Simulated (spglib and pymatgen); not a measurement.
Total pair distribution g(r) of the ideal crystal, all pairs weighted alike, broadened by a Gaussian of σ = 0.08 Å:

```
r (Å)  g(r)
-----  ----
1.9    0.00
2.0    0.01
2.1    0.22
2.2    1.54
2.3    2.48
2.4    1.94
2.5    2.48
2.6    2.50
2.7    2.80
2.8    1.76
2.9    0.39
3.0    0.48
3.1    0.57
3.2    0.24
3.3    0.30
3.4    0.55
3.5    0.75
3.6    0.97
3.7    0.67
3.8    0.77
3.9    1.11
4.0    0.78
4.1    0.81
4.2    1.13
4.3    1.40
4.4    1.35
4.5    1.35
4.6    1.06
4.7    0.85
4.8    0.87
4.9    1.33
5.0    1.51
5.1    1.00
5.2    0.49
5.3    0.63
5.4    0.80
5.5    1.01
5.6    1.35
5.7    1.63
5.8    1.20
5.9    0.88
6.0    0.94
```

Q: Which structure gives this pair distribution?
(A) Ce2Si5Ni3, Ibam (No. 72), a = 9.5646 Å, b = 11.3502 Å, c = 5.7398 Å, α = β = γ = 90.00°
(B) Lu2Si5Ni3, Ibam (No. 72), a = 9.6404 Å, b = 10.9272 Å, c = 5.5784 Å, α = β = γ = 90.00°
(C) Y2Si5Ni3, Ibam (No. 72), a = 9.5881 Å, b = 11.1392 Å, c = 5.6590 Å, α = β = γ = 90.00°
(D) CrSiNi, Pnma (No. 62), a = 5.7624 Å, b = 3.6189 Å, c = 6.9032 Å, α = β = γ = 90.00°

A: D, CrSiNi, Pnma (No. 62), a = 5.7624 Å, b = 3.6189 Å, c = 6.9032 Å, α = β = γ = 90.00°

Other candidates: Ce2Si5Ni3, DFT-relaxed, Materials Project mp-1183797; Y2Si5Ni3, DFT-relaxed, Materials Project mp-16914; Lu2Si5Ni3, DFT-relaxed, Materials Project mp-1105977.

The structure is the DFT-relaxed one (GGA, GGA+U or r2SCAN) of Materials Project entry mp-1103085. Analysis: spglib and pymatgen, 0.01 Å.
